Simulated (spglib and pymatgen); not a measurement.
```cif
data_Ga4Ni4Tb4
_chemical_formula_sum 'Tb4 Ga4 Ni4'
_space_group_name_H-M_alt 'Pnma'
_space_group_IT_number 62
_space_group_name_Hall '-P 2ac 2n'
_cell_length_a 6.88272
_cell_length_b 4.31657
_cell_length_c 7.17968
_cell_angle_alpha 90.000
_cell_angle_beta 90.000
_cell_angle_gamma 90.000
loop_
_atom_site_label
_atom_site_type_symbol
_atom_site_symmetry_multiplicity
_atom_site_Wyckoff_symbol
_atom_site_fract_x
_atom_site_fract_y
_atom_site_fract_z
_atom_site_occupancy
Tb1 Tb 4 c 0.02151 0.25000 0.19675 1
Ga1 Ga 4 c 0.17851 0.25000 0.58195 1
Ni1 Ni 4 c 0.20339 0.75000 0.40986 1
```

Task: Decompose the zone-centre vibrations into irreducible representations and say which are IR or Raman active.

Result: Point group mmm, 12 atoms in the primitive cell, 36 modes. Γ = 6Ag + 3B1g + 6B2g + 3B3g + 3Au + 6B1u + 3B2u + 6B3u. Acoustic: B1u + B2u + B3u. IR active: 5B1u + 2B2u + 5B3u. Raman active: 6Ag + 3B1g + 6B2g + 3B3g. Silent: 3Au. (Labels as in phonopy's character tables, standard setting.)

The structure is the DFT-relaxed one (GGA, GGA+U or r2SCAN) of Materials Project entry mp-1103670. By spglib and pymatgen, symprec 0.01 Å.
